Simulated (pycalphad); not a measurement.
All values are pycalphad results on the COST 507 light-alloy database (1999) (1 atm), not direct measurements. The data set is of 1999 and partly superseded. Amounts are mole fractions of atoms. Diffusion is slow at the low end, where real alloys seldom reach equilibrium.

Problem. Give the equilibrium state of Ti-26.6Mn (wt.%) at 827 °C.

Solution. 
```
T = 1100.00 K, P = 101325 Pa, N = 1 mol of atoms
G = -57132 J/mol, H = 24973 J/mol, S = 74.64 J/(mol K)  (SER reference)
chemical potentials (J/mol): Ti -53585, Mn -68365
phase             fraction      x(Ti)      x(Mn)
BCC_A2              0.9506     0.7735     0.2265
ALPHA_TIMN          0.0494     0.5000     0.5000
```

Problem. Give the equilibrium state of Ti-26.6Mn (wt.%) at 327 °C.

Solution. HCP_A3, fraction 0.521, with 0.06 Mn wt.%; ALPHA_TIMN, fraction 0.479, with 53.4 Mn wt.%.

Database names, with the compositions (at.%) that they take in these runs: ALPHA_TIMN: Ti 50 Mn 50. BCC_A2 is bcc; HCP_A3 is hcp.
